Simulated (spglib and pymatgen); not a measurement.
The cell below is in an arbitrary setting: basis, origin, orientation and order of atoms are not standard.

```xyz
20
Lattice="-6.9572 -1.8545 -5.2069 13.6610 -3.0036 -1.7470 -8.6004 -4.5440 -2.0535" Properties=species:S:1:pos:R:3 pbc="T T T"
Ge     2.9327    -3.4004    -5.0340
Ge     3.8509    -7.7611    -4.8382
Ge     6.3847    -5.9875    -5.0543
Ge     6.2361    -2.7600    -2.0941
Ge    -4.7150    -4.6551    -6.2649
Ge    -1.0611    -3.4409    -3.9979
Ge     0.3455    -8.7322    -7.3903
Ge     2.9328    -6.8710    -7.7091
La    -2.5965    -7.3387    -7.7574
La    -7.7862    -5.2608    -5.5950
La    -4.3225    -4.3581    -2.9628
La     0.8970    -6.3870    -5.1827
Pt    -5.8464    -2.5741    -5.3703
Pt     1.3086    -3.8494    -3.2055
Pt     4.0641    -5.4813    -5.9286
Pt    -2.3944    -5.1438    -5.3784
Pt    -2.3440    -1.6081    -2.8124
Pt    -1.0311    -5.6013    -2.7670
Pt     3.8664    -2.3516    -2.8865
Pt     7.5190    -4.5929    -3.2796
```

Question: Determine the space group and list the independent atoms.

Answer: Monoclinic, point group 2/m, Pearson symbol mP20; the primitive cell holds 20 atoms. Sites, in one of the equivalent choices of origin:

Space group P2₁/c (No. 14); a = 9.8499 Å, b = 4.4584 Å, c = 8.8856 Å, α = 90.00°, β = 90.93°, γ = 90.00°

| atom | site | symmetry | x | y | z |
|---|---|---|---|---|---|
| La | 4e | 1 | 0.2434 | 0.2546 | 0.1283 |
| Ge | 4e | 1 | 0.0005 | 0.7581 | 0.1254 |
| Ge | 4e | 1 | 0.6208 | 0.3033 | 0.1099 |
| Pt | 4e | 1 | 0.5001 | 0.3183 | 0.3592 |
| Pt | 4e | 1 | 0.8770 | 0.2572 | 0.1227 |

Structure: Materials Project mp-606511, relaxed with DFT. (spglib and pymatgen; tolerance 0.01 Å.)
